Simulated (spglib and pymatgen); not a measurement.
Space group I4/mmm (No. 139); a = b = 4.009 Å, c = 13.553 Å, α = β = γ = 90.00°

```json
[
 {"atom": "K", "site": "4e", "symmetry": "4mm", "x": "0.0000", "y": "0.0000", "z": "0.3561"},
 {"atom": "Mg", "site": "2a", "symmetry": "4/mmm", "x": "0.0000", "y": "0.0000", "z": "0.0000"},
 {"atom": "H", "site": "4c", "symmetry": "mmm.", "x": "0.0000", "y": "0.5000", "z": "0.0000"},
 {"atom": "H", "site": "4e", "symmetry": "4mm", "x": "0.0000", "y": "0.0000", "z": "0.1481"}
]
```

### Question
Expand the sites to the full conventional cell.

### Answer
14 atoms, in fractional coordinates:

| atom | x | y | z |
|---|---|---|---|
| K | 0.0000 | 0.0000 | 0.3561 |
| K | 0.0000 | 0.0000 | 0.6439 |
| K | 0.5000 | 0.5000 | 0.1439 |
| K | 0.5000 | 0.5000 | 0.8561 |
| Mg | 0.0000 | 0.0000 | 0.0000 |
| Mg | 0.5000 | 0.5000 | 0.5000 |
| H | 0.0000 | 0.5000 | 0.0000 |
| H | 0.0000 | 0.5000 | 0.5000 |
| H | 0.5000 | 0.0000 | 0.0000 |
| H | 0.5000 | 0.0000 | 0.5000 |
| H | 0.0000 | 0.0000 | 0.1481 |
| H | 0.0000 | 0.0000 | 0.8519 |
| H | 0.5000 | 0.5000 | 0.3519 |
| H | 0.5000 | 0.5000 | 0.6481 |

Coordinates from mp-23956 of the Materials Project (computed, not measured). By spglib and pymatgen, symprec 0.01 Å.
